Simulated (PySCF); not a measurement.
Vertical excitations of a molecule C₄H₄BrF from TDDFT-PBE/def2-SVPD run with PySCF 2.14.0, as energy in eV (oscillator strength): 4.52 (0.000), 4.83 (0.000), 4.98 (0.007), 5.28 (0.010), 5.40 (0.000), 5.76 (0.363), 6.12 (0.000), 6.41 (0.009), 6.51 (0.010), 6.63 (0.001). Lowest triplet (TDA): 3.86 eV. The structure is a stationary point at r2SCAN-D4/def2-SVP. The values are those of a single conformer.

### Question
Pick the molecule that these values belong to.
(A) CC(Br)=C=CF
(B) F/C=C\C=C/Br
(C) F[C@H]1C=C(Br)C1
(D) C#C[C@@H](F)CBr

### Answer
A, CC(Br)=C=CF
